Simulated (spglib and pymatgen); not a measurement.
## Er₄Ga₁₂Pd: one structure

Space group Im-3m (No. 229); a = b = c = 8.5056 Å, α = β = γ = 90.00°

```
atom  site  symmetry       x       y       z
----  ----  --------  ------  ------  ------
Er      8c      .-3m  0.2500  0.2500  0.2500
Ga     12d     -4m.2  0.0000  0.2500  0.5000
Ga     12e      4m.m  0.0000  0.0000  0.2976
Pd      2a      m-3m  0.0000  0.0000  0.0000
```

Problem. Which lines does a powder of this crystal give with neutron radiation (λ = 1.5401 Å)?

Solution. Simulated powder pattern, neutron, λ = 1.5401 Å (kinematic, ideal powder, no thermal factors, coherent scattering alone; the 30 strongest lines at most, above 1 %, up to 2θ = 90°):

```json
[
 {"2θ (°)": "29.67", "d (Å)": "3.007", "I/Imax (%)": "3.4", "hkl": "(220)"},
 {"2θ (°)": "33.27", "d (Å)": "2.690", "I/Imax (%)": "5.5", "hkl": "(310)"},
 {"2θ (°)": "36.55", "d (Å)": "2.455", "I/Imax (%)": "100", "hkl": "(222)"},
 {"2θ (°)": "39.60", "d (Å)": "2.273", "I/Imax (%)": "11", "hkl": "(321)"},
 {"2θ (°)": "42.46", "d (Å)": "2.126", "I/Imax (%)": "69", "hkl": "(400)"},
 {"2θ (°)": "45.18", "d (Å)": "2.005", "I/Imax (%)": "10", "hkl": "(330)+(411)"},
 {"2θ (°)": "50.26", "d (Å)": "1.813", "I/Imax (%)": "15", "hkl": "(332)"},
 {"2θ (°)": "54.99", "d (Å)": "1.668", "I/Imax (%)": "2.6", "hkl": "(510)+(431)"},
 {"2θ (°)": "59.45", "d (Å)": "1.553", "I/Imax (%)": "2.6", "hkl": "(521)"},
 {"2θ (°)": "61.61", "d (Å)": "1.504", "I/Imax (%)": "63", "hkl": "(440)"},
 {"2θ (°)": "63.73", "d (Å)": "1.459", "I/Imax (%)": "4.1", "hkl": "(433)+(530)"},
 {"2θ (°)": "65.80", "d (Å)": "1.418", "I/Imax (%)": "2.7", "hkl": "(442)+(600)"},
 {"2θ (°)": "67.85", "d (Å)": "1.380", "I/Imax (%)": "2.8", "hkl": "(611)+(532)"},
 {"2θ (°)": "69.86", "d (Å)": "1.345", "I/Imax (%)": "7.6", "hkl": "(620)"},
 {"2θ (°)": "71.85", "d (Å)": "1.312", "I/Imax (%)": "9.0", "hkl": "(541)"},
 {"2θ (°)": "73.82", "d (Å)": "1.282", "I/Imax (%)": "71", "hkl": "(622)"},
 {"2θ (°)": "75.76", "d (Å)": "1.254", "I/Imax (%)": "16", "hkl": "(631)"},
 {"2θ (°)": "77.69", "d (Å)": "1.228", "I/Imax (%)": "26", "hkl": "(444)"},
 {"2θ (°)": "79.61", "d (Å)": "1.203", "I/Imax (%)": "4.5", "hkl": "(550)+(710)"},
 {"2θ (°)": "81.51", "d (Å)": "1.180", "I/Imax (%)": "1.2", "hkl": "(640)"},
 {"2θ (°)": "83.41", "d (Å)": "1.157", "I/Imax (%)": "24", "hkl": "(633)+(721)"},
 {"2θ (°)": "85.30", "d (Å)": "1.137", "I/Imax (%)": "5.4", "hkl": "(642)"},
 {"2θ (°)": "87.18", "d (Å)": "1.117", "I/Imax (%)": "6.6", "hkl": "(730)"}
]
```

Structure: Materials Project mp-1181425, relaxed with DFT. By spglib and pymatgen, symprec 0.01 Å.
